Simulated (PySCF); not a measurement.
Gas-phase reaction: SiH4 + 2 C3H7 (n-propyl) + SiH2 = 2 (CH3)3SiH

Method: PySCF energies plus ideal-gas RRHO corrections (1 bar). † marks an energy on the PBE0/def2-TZVP geometry and frequencies; other levels use their own. MP2 freezes the core. 6-31G* has spherical d functions here. Open shells (unrestricted): C3H7 (n-propyl) (multiplicity 2); the rest are closed-shell singlets. MP2 isn't extrapolated to the basis-set limit.

MP2/def2-SVP† gives ΔH°(298 K) = -769 kJ.

**Question.** What do LDA/def2-TZVP†, HF/6-31G*, PBE0/def2-SVP† give?

**Answer.** LDA/def2-TZVP†: -876 kJ; HF/6-31G*: -600 kJ; PBE0/def2-SVP†: -764 kJ. For scale, ΔH°(298 K) is -769 kJ at this level, -803 kJ at ωB97M-V/def2-TZVP†, and runs from -876 to -554 kJ over the 18 levels computed.
